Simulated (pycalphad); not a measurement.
All values are pycalphad results on the COST 507 light-alloy database (1999) (1 atm), not direct measurements. No gas phase is included, though pure Zn would boil below 1177 °C. These are 1990s assessments: newer ones move some temperatures and phases. Kinetics are ignored, which matters at the lower temperatures.

**Question.** How does the equilibrium phase assembly of Cu-30.4Zn (wt.%) change on cooling from 1177 °C to 77 °C?

**Answer.** 
| T (°C) | phases above | phases below |
|---|---|---|
| 946.9 | liquid | fcc + liquid |
| 915.7 | fcc + liquid | fcc |
Changes were sought between steps of 20 K, so a narrower field can be missed.
